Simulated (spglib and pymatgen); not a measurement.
Space group P6₃/mmc (No. 194); a = b = 3.7798 Å, c = 14.7479 Å, α = β = 90.00°, γ = 120.00°

```tsv
atom	site	symmetry	x	y	z
Tb	4f	3m.	0.6667	0.3333	0.0856
C	2a	-3m.	0.0000	0.0000	0.0000
I	2c	-6m2	0.3333	0.6667	0.2500
```

### Question
Expand the sites to the full conventional cell.

### Answer
8 atoms, in fractional coordinates:

```csv
atom,x,y,z
Tb,0.3333,0.6667,0.5856
Tb,0.3333,0.6667,0.9144
Tb,0.6667,0.3333,0.0856
Tb,0.6667,0.3333,0.4144
C,0.0000,0.0000,0.0000
C,0.0000,0.0000,0.5000
I,0.3333,0.6667,0.2500
I,0.6667,0.3333,0.7500
```

Coordinates from mp-1207197 of the Materials Project (computed, not measured). Worked out with spglib and pymatgen to 0.01 Å.
